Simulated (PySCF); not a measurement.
Gas-phase reaction: InF₃ + CF₂ ⇌ InF + CF₄

Energies from PySCF, thermal terms from the rigid-rotor harmonic-oscillator model, ideal gas at 1 bar. † marks an energy on the PBE0/def2-TZVP geometry and frequencies. All species are closed-shell singlets. B3LYP is the form with VWN-RPA correlation. In: scalar-relativistic def2 core potential, no spin-orbit coupling.

B3LYP/def2-TZVP† gives ΔH°(298 K) = -240 kJ.

What do PBE0/def2-SVP†, r2SCAN/def2-TZVP†, ωB97X-V/def2-TZVP† give?

PBE0/def2-SVP†: -321 kJ; r2SCAN/def2-TZVP†: -239 kJ; ωB97X-V/def2-TZVP†: -219 kJ. For scale, ΔH°(298 K) is -240 kJ at this level, -224 kJ at ωB97M-V/def2-TZVP†, and runs from -406 to -219 kJ over the 18 levels computed.
